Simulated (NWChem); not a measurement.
**Atomisation of C$_{2}$H$_{7}$ClOSi**

```xyz
12

O     -2.3751     0.4362     1.0667
C     -2.2411    -0.2868    -0.1555
C     -0.8964    -0.0078    -0.8339
Si     0.4853     0.0325     0.4691
Cl     2.3230    -0.1479    -0.5270
H     -2.4035     1.3857     0.8432
H     -2.3028    -1.3582     0.1292
H     -3.0959    -0.0906    -0.8470
H     -0.6562    -0.7743    -1.6014
H     -0.9018     0.9705    -1.3646
H      0.3634    -1.1254     1.4152
H      0.5381     1.3301     1.2195
```
Charge 0, spin multiplicity 1.

Program: NWChem. The geometry was optimised at PBE/def2-SVP, with no frequency check, so it may be a saddle point. It is one conformer; others weren't searched.

Basis set: def2-SVP. The atomisation energy is electronic alone: no zero-point, thermal, spin-orbit or counterpoise terms. No value is extrapolated to the basis-set limit. Free atoms are single determinants with multiplicities O 3, C 3, Si 3, Cl 2, H 2. Correlated methods freeze the same cores in atoms and molecule, 13 orbitals in all.

| method | atomisation energy (kcal/mol) | relative cost |
|---|---|---|
| HF | 766.6 | 1 |
| B3LYP | 1022.0 | under 3 |
| PBE0 | 1031.4 | under 3 |
| PBE | 1045.6 | under 3 |
| MP2 | 986.1 | under 3 |
| M06-2X | 1034.4 | 3 |
| r2SCAN | 1035.7 | 4 |
| CAM-B3LYP | 1031.5 | 10 |

The values span 279.0 kcal/mol, from HF (lowest) to PBE (highest). Costs are rough ratios of processor time within this set of runs, SCF included, with HF as 1. Costs are the molecule's.

B3LYP has NWChem's definition, with VWN1-RPA local correlation. GW and range-separated runs recompute their integrals, the others keep them in memory, which bears on the times. The structure started from a generated list of species. The stability of the SCF solutions was not checked. Open-shell Hartree-Fock references start from PBE0 orbitals; any time given for them includes that run.
